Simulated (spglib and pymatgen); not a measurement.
Simulated powder pattern, Fe Kα, λ = 1.93735 Å (kinematic, ideal powder, no thermal factors, no anomalous dispersion; the 14 strongest lines at most, above 1 %, up to 2θ = 90°):

```
2θ (°)  I/Imax (%)
------  ----------
20.39           71
27.35           24
30.55          100
31.51           31
37.00           20
44.46           87
46.25           17
48.71           19
54.29           29
63.58           21
64.14           40
65.54           14
72.70           15
74.26           16
```

Question: Pick the candidate that matches the pattern.
A) Ta2Be17, R-3m, hexagonal axes (No. 166), a = b = 7.3549 Å, c = 10.7015 Å, α = β = 90.00°, γ = 120.00°
B) Ta5Si3, I4/mcm (No. 140), a = b = 9.9648 Å, c = 5.0981 Å, α = β = γ = 90.00°
C) Hf2Be17, R-3m, hexagonal axes (No. 166), a = b = 7.4742 Å, c = 10.8951 Å, α = β = 90.00°, γ = 120.00°
D) BeH2, Ibam (No. 72), a = 4.1016 Å, b = 8.9605 Å, c = 7.6358 Å, α = β = γ = 90.00°

Answer: A, Ta2Be17, R-3m, hexagonal axes (No. 166), a = b = 7.3549 Å, c = 10.7015 Å, α = β = 90.00°, γ = 120.00°

Other candidates: Ta5Si3, DFT-relaxed, Materials Project mp-570287; Hf2Be17, DFT-relaxed, Materials Project mp-1105643; BeH2, DFT-relaxed, Materials Project mp-768203.

Coordinates from mp-1189402 of the Materials Project (computed, not measured). Worked out with spglib and pymatgen to 0.01 Å.
